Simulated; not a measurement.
System: AlSe (GaSe type monolayer).

The cell holds 4 atoms: 2 Al and 2 Se. Cell: a = 3.736 Å, b = 3.736 Å, c = 33.000 Å, α = 90.0°, β = 90.0°, γ = 120.0°. Vacuum lies along c.

```xyz
4
Lattice="3.7355 0.0000 0.0000 -1.8678 3.2350 0.0000 0.0000 0.0000 33.0000" Properties=species:S:1:pos:R:3
Al    0.0000    2.1567   17.7821
Al    0.0000    2.1567   15.2179
Se    1.8678    1.0783   18.9549
Se    1.8678    1.0783   14.0451
```

The structure was relaxed with PBE-D3(BJ). The runs that relaxed it are not among those shown.

Gaps computed with an electronic-structure code without a self-energy: PBE 2.04 eV and PBE+SOC 2.03 eV.

**Question.** What gap should G0W0 on PBE give (6×6×1 mesh, 588 empty bands, screening to 75 eV, PAW set soft_1 files)?

About 3.37 eV: on its mesh the run moves the gap from 2.06 eV by +1.32 eV. A band edge moves to another state on the way. Bands and cutoff are finite, so the gap is not at the basis limit. The miss can reach some tenths of an eV and take either sign; the mesh is an error of its own. The mesh in the plane is coarse for a sheet; gap and any exciton binding can still move on denser ones. The many-body steps are scalar-relativistic: spin-orbit coupling is not in them.

Measured cost of this study's runs, whether or not they are used above (AlSe, 4 atoms, k-mesh 6×6×1, cutoff 420 eV), all on 4 threads of Arm Neoverse V1, shared host:

| run | level | empty bands | screening cutoff | frequencies | wall time |
| --- | --- | --- | --- | --- | --- |
| SCF and bands | PBE | – | – | – | 5.4 s |
| G0W0 | PBE | 588 | 75 eV | contour deformation | 9.7 min |
| SCF and bands | PBE, spin-orbit | – | – | – | 17 s |

[Paths, hosts, dates, memory and timing lines, banners, echoed tables and standing remarks are left out of the program output.]

[Logs are printed without paths, hosts, clocks, repeated set-up lines and the standing remarks that a program may print on its own settings, such as how far it seeks lower states.]

[Runs of the session that timed out or met a known fault of the program may be left out.]

[Cells called generated may have been cut or substituted from an entry of the Crystallography Open Database or the Materials Project.]

[Hosts, paths, dates, database ids (printed as entryN), source tags and the programs' standing remarks are cut or masked in the printed files.]
